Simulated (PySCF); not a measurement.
Gas-phase reaction: SnF2 + FO → SnF3 + O

Method: PySCF energies plus ideal-gas RRHO corrections (1 bar). † marks an energy on the PBE0/def2-TZVP geometry and frequencies; other levels use their own. MP2 freezes the core. Open shells (unrestricted): FO (multiplicity 2, electronic degeneracy 4), SnF3 (multiplicity 2), O (multiplicity 3, electronic degeneracy 9); the rest are closed-shell singlets. Spin-orbit splitting is ignored; it lowers the true energy and changes the entropy of FO, O. Sn: scalar-relativistic def2 core potential, no spin-orbit coupling. SnF3: computed as isolated molecules; such fragments, hydroxides, amides, oligomers or adducts are transient or little studied in the gas. MP2 isn't extrapolated to the basis-set limit; its ΔH°(298 K) is -89.4 kJ in def2-SVP and -55.6 kJ in def2-TZVPP. The harmonic model lacks anharmonicity and excited electronic states, which grow with temperature; levels with a mode under 35 cm⁻¹ are left out.

ΔH° and ΔS° at 298 K: HF/def2-TZVP† -218 kJ, -21 J/K; M06-2X/def2-TZVP† -67 kJ, -21 J/K; MP2/def2-SVP† -89 kJ, -21 J/K; PBE/def2-SVP 40 kJ, -18 J/K.

Q: With the heat capacities included, give log10 K (1 bar) at 500, 600, 800, 2000, 2500 K from HF/def2-TZVP†, M06-2X/def2-TZVP†, MP2/def2-SVP†, PBE/def2-SVP.

A: 
```json
[
 {"T (K)": "500", "HF/def2-TZVP†": "21.7", "M06-2X/def2-TZVP†": "6.0", "MP2/def2-SVP†": "8.3", "PBE/def2-SVP": "-5.1"},
 {"T (K)": "600", "HF/def2-TZVP†": "18.0", "M06-2X/def2-TZVP†": "4.8", "MP2/def2-SVP†": "6.8", "PBE/def2-SVP": "-4.3"},
 {"T (K)": "800", "HF/def2-TZVP†": "13.3", "M06-2X/def2-TZVP†": "3.5", "MP2/def2-SVP†": "4.9", "PBE/def2-SVP": "-3.4"},
 {"T (K)": "2000", "HF/def2-TZVP†": "5.1", "M06-2X/def2-TZVP†": "1.2", "MP2/def2-SVP†": "1.8", "PBE/def2-SVP": "-1.4"},
 {"T (K)": "2500", "HF/def2-TZVP†": "4.1", "M06-2X/def2-TZVP†": "0.9", "MP2/def2-SVP†": "1.4", "PBE/def2-SVP": "-1.1"}
]
```
